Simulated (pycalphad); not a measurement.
## Effect of Al content in Ti-Al

CALPHAD calculation (pycalphad, COST 507 light-alloy database (1999)), 1 atm. The database dates from 1999; later assessments differ in places, in temperatures and in the compounds included. Amounts are mole fractions of atoms. Kinetics are ignored, which matters at the lower temperatures.

**Question.** One of these alloys has its liquidus at 1982 K, its solidus at 1980 K, and holds HCP_A3 0.75, ALM_D019 0.25 at 725 K. Which?
A. Ti-38.86Al (wt.%)
B. Ti-12.27Al (wt.%)
C. Ti-7.927Al (wt.%)
D. Ti-68.61Al (wt.%)

**Answer.** C, Ti-7.927Al (wt.%). The others: Ti-12.27Al (wt.%), liquidus 1988, solidus 1988; Ti-38.86Al (wt.%), liquidus 1755, solidus 1717; Ti-68.61Al (wt.%), liquidus 1629, solidus 938

Database names, with the compositions (at.%) that they take in these runs: ALM_D019: Ti 73-79 Al 21-27. HCP_A3 is hcp.
